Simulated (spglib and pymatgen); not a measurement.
# TaTiSe4 in P2/m

Space group P2/m (No. 10); a = 6.1401 Å, b = 3.5379 Å, c = 6.3871 Å, α = γ = 90.00°, β = 90.11°

```json
[
 {"atom": "Ti", "site": "1e", "symmetry": "2/m", "x": "0.5000", "y": "0.5000", "z": "0.0000"},
 {"atom": "Ta", "site": "1a", "symmetry": "2/m", "x": "0.0000", "y": "0.0000", "z": "0.0000"},
 {"atom": "Se", "site": "2m", "symmetry": "m", "x": "0.6650", "y": "0.0000", "z": "0.2438"},
 {"atom": "Se", "site": "2n", "symmetry": "m", "x": "0.1692", "y": "0.5000", "z": "0.2485"}
]
```

**Question.** Generate every atomic position in the conventional cell.

**Answer.** 6 atoms, in fractional coordinates:

```json
[
 {"atom": "Ti", "x": "0.5000", "y": "0.5000", "z": "0.0000"},
 {"atom": "Ta", "x": "0.0000", "y": "0.0000", "z": "0.0000"},
 {"atom": "Se", "x": "0.3350", "y": "0.0000", "z": "0.7562"},
 {"atom": "Se", "x": "0.6650", "y": "0.0000", "z": "0.2438"},
 {"atom": "Se", "x": "0.1692", "y": "0.5000", "z": "0.2485"},
 {"atom": "Se", "x": "0.8308", "y": "0.5000", "z": "0.7515"}
]
```

Coordinates from mp-1217829 of the Materials Project (computed, not measured). By spglib and pymatgen, symprec 0.01 Å.
